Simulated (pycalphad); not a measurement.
An equivalent pycalphad script:

```python
from pycalphad import Database, equilibrium, calculate, variables as v
import numpy as np
db = Database('COST507.tdb')
comps = ['FE', 'AL', 'VA']
phases = ['AL13FE4', 'AL2FE', 'AL5FE2', 'AL5FE4', 'BCC_B2', 'FCC_A1', 'LIQUID']
eq = equilibrium(db, comps, phases, {v.X('AL'): 0.241, v.T: np.arange(2500, 499, -100), v.P: 101325, v.N: 1}, output=['HM', 'SM'])
```

Source of the numbers: pycalphad with the COST 507 light-alloy database (1999); pressure 1 atm. These are 1990s assessments: newer ones move some temperatures and phases. Phase fractions are per mole of atoms. Kinetics are ignored, which matters at the lower temperatures.

Results at three of the temperatures:

```
T = 2400.00 K, P = 101325 Pa, N = 1 mol of atoms
G = -188959 J/mol, H = 77457 J/mol, S = 111.01 J/(mol K)  (SER reference)
chemical potentials (J/mol): Fe -179441, Al -218935
phase             fraction      x(Fe)      x(Al)
LIQUID              1.0000     0.7590     0.2410
```

```
T = 1600.00 K, P = 101325 Pa, N = 1 mol of atoms
G = -108170 J/mol, H = 27562 J/mol, S = 84.83 J/(mol K)  (SER reference)
chemical potentials (J/mol): Fe -97420, Al -142025
phase             fraction      x(Fe)      x(Al)
BCC_A2              1.0000     0.7590     0.2410
```

```
T = 1300.00 K, P = 101325 Pa, N = 1 mol of atoms
G = -83814 J/mol, H = 16734 J/mol, S = 77.34 J/(mol K)  (SER reference)
chemical potentials (J/mol): Fe -72256, Al -120216
phase             fraction      x(Fe)      x(Al)
BCC_A2              1.0000     0.7590     0.2410
```

Changes of the phase set, refined by bisection:

| T (K) | phases above | phases below |
|---|---|---|
| 1776.4 | liquid | bcc + liquid |
| 1766.7 | bcc + liquid | bcc |
| 1212 ± 4 | bcc | ordered bcc (B2) |

BCC_A2 is bcc.
